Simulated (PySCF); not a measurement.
Gas-phase reaction: 4 CH3OH + 3 C6H6 → 2 HCOOH + 5 C4H6 (butadiene)

Energies from PySCF, thermal terms from the rigid-rotor harmonic-oscillator model, ideal gas at 1 bar. Table values come from the NASA 1993 polynomials. † marks an energy on the PBE0/def2-TZVP geometry and frequencies; other levels use their own. 6-31G* has spherical d functions here. All species are closed-shell singlets. B3LYP is the form with VWN-RPA correlation. The harmonic model lacks anharmonicity and excited electronic states, which grow with temperature; levels with a mode under 35 cm⁻¹ are left out. Internal rotation in CH3OH, HCOOH, C4H6 (butadiene) is treated as a harmonic vibration of one conformer, which makes the entropy rough.

```
level               ΔH°(298 K), kJ  minus table  ΔG°(1000 K), kJ
------------------  --------------  -----------  ---------------
table                        348.0            -            184.4
B3LYP/6-31G*                 322.1        -25.9            182.3
BLYP/def2-TZVP†              247.6       -100.4            111.6
HF/6-31G*                    310.9        -37.1            170.6
HF/def2-TZVP†                295.2        -52.8            159.1
PBE/def2-SVP                 340.0         -8.0            198.5
ωB97M-V/def2-TZVP†           366.6         18.6            230.5
```
